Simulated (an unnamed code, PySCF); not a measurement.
SiClI3, SMILES Cl[Si](I)(I)I. Atoms are numbered in the order given.

```xyz
5

Cl     0.0000     0.0000     2.5492
Si     0.0000     0.0000     0.4787
I     -2.0126    -1.1620    -0.3147
I      0.0000     2.3239    -0.3147
I      2.0126    -1.1620    -0.3147
```

Geometry: PBE-D3(BJ)/def2-SVP. The def2 effective core potentials stand for the cores of I; spin–orbit coupling is left out.

Vertical ionisation energy (IE) and electron affinity (EA) in eV. Rows of orbital energies are one-electron estimates. Where ΔSCF, EOM or ADC give a negative EA the extra electron is unbound and the value depends on the basis.

```
level                                                                 IE    EA
------------------------------------------------------------------  ----  ----
−ε(HOMO), −ε(LUMO), HF/def2-TZVP (PySCF)                             ___   ___
−ε(HOMO), −ε(LUMO), PBE/def2-TZVP (PySCF)                           6.63  3.34
ΔSCF, PBE/def2-SVPD (unnamed code), final states of multiplicity 2 and 2  8.99  1.37
```

What belongs in the gaps? (The exact figures need the calculation; the answer reports its results.)


- −ε(HOMO), −ε(LUMO), HF/def2-TZVP (PySCF), IE: 10.23
- −ε(HOMO), −ε(LUMO), HF/def2-TZVP (PySCF), EA: -0.62

What vertical singlet–triplet gap does ΔSCF give with PBE/def2-SVPD (unnamed code)? (Estimate from the structure and the level; the computed values follow.)

3.22 eV (triplet above singlet where positive).
